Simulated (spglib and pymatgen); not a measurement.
**K4NaCl5: one structure**

```yaml
crystal:
  lattice:
    - [2.20230, 1.27150, 18.09486]
    - [-2.20230, 1.27150, 18.09486]
    - [0.00000, -2.54300, 18.09486]
  atoms:
    - { symbol: K, position: [0.60352, 0.60352, 0.60352] }
    - { symbol: K, position: [0.39648, 0.39648, 0.39648] }
    - { symbol: K, position: [0.20133, 0.20133, 0.20133] }
    - { symbol: K, position: [0.79867, 0.79867, 0.79867] }
    - { symbol: Na, position: [0.00000, 0.00000, 0.00000] }
    - { symbol: Cl, position: [0.69516, 0.69516, 0.69516] }
    - { symbol: Cl, position: [0.30484, 0.30484, 0.30484] }
    - { symbol: Cl, position: [0.50000, 0.50000, 0.50000] }
    - { symbol: Cl, position: [0.09759, 0.09759, 0.09759] }
    - { symbol: Cl, position: [0.90241, 0.90241, 0.90241] }
```

Question: Give the reciprocal lattice vectors (with 2π) and the volume of the Brillouin zone.

Answer: rows in 1/Å:
```
 1.4265   0.8236   0.1157
-1.4265   0.8236   0.1157
 0.0000  -1.6472   0.1157
```

Zone volume 0.8159 Å⁻³.

Question: How many irreducible k-points remain of a Γ-centred 10×10×10 mesh, with time reversal?

Answer: 116 of 1000.

Question: Which high-symmetry points and path would a band plot use?

Answer: One answer among several that fit: the path of Hinuma et al. (seekpath, lattice type hR1): Γ–T, T–H_2, H_0–L, L–Γ, Γ–S_0, S_2–F, F–Γ.

```json
[
 {"point": "Γ", "k1": "0.0000", "k2": "0.0000", "k3": "0.0000"},
 {"point": "T", "k1": "0.5000", "k2": "0.5000", "k3": "0.5000"},
 {"point": "H_2", "k1": "0.8300", "k2": "0.1700", "k3": "0.5000"},
 {"point": "H_0", "k1": "0.5000", "k2": "-0.1700", "k3": "0.1700"},
 {"point": "L", "k1": "0.5000", "k2": "0.0000", "k3": "0.0000"},
 {"point": "S_0", "k1": "0.3350", "k2": "-0.3350", "k3": "0.0000"},
 {"point": "S_2", "k1": "0.6650", "k2": "0.0000", "k3": "0.3350"},
 {"point": "F", "k1": "0.5000", "k2": "0.0000", "k3": "0.5000"}
]
```

Coordinates from mp-1223916 of the Materials Project (computed, not measured). Worked out with spglib and pymatgen to 0.01 Å.
